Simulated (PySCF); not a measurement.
Vertical excitations of a molecule C₄H₈Si from TDA-PBE0/def2-SVPD in PySCF 2.14.0, as energy in eV (oscillator strength): 6.19 (0.077), 6.35 (0.000), 6.83 (0.012), 7.05 (0.016), 7.28 (0.004), 7.37 (0.819), 7.53 (0.100), 7.59 (0.024), 7.59 (0.032), 7.76 (0.012). Lowest triplet (TDA): 4.15 eV. The structure is a stationary point at ωB97X-D3(BJ)/def2-SVP. One conformer was computed; it need not be the lowest.

### Question
Identify the compound among the candidates.
A. C=C=C(C)[SiH3]
B. C=C[SiH2]C=C
C. CC#C[SiH2]C
D. C#C[SiH](C)C

### Answer
B, C=C[SiH2]C=C
